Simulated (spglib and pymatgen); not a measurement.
Space group Pbam (No. 55); a = 5.648 Å, b = 11.243 Å, c = 4.206 Å, α = 90.00°, β = 90.00°, γ = 90.00°

```tsv
atom	site	symmetry	x	y	z
Pr	4h	..m	0.1889	0.3632	0.5000
Ni	2a	..2/m	0.0000	0.0000	0.0000
B	4g	..m	0.3732	0.0416	0.0000
B	4g	..m	0.3411	0.1977	0.0000
B	4g	..m	0.0324	0.1868	0.0000
B	8i	1	0.2000	0.1138	0.2997
```

Primitive lattice vectors (Å):
```
 5.6476   0.0000   0.0000
 0.0000  11.2432   0.0000
 0.0000   0.0000   4.2058
```

Q: Give the reciprocal lattice vectors (with 2π) and the volume of the Brillouin zone.

A: rows in 1/Å:
```
1.1125  0.0000  0.0000
0.0000  0.5588  0.0000
0.0000  0.0000  1.4939
```

Zone volume 0.9288 Å⁻³.

Q: How many irreducible k-points remain of a Γ-centred 8×4×10 mesh, with time reversal?

A: 90 of 320.

Structure: Materials Project mp-1209651, relaxed with DFT. (spglib and pymatgen; tolerance 0.01 Å.)
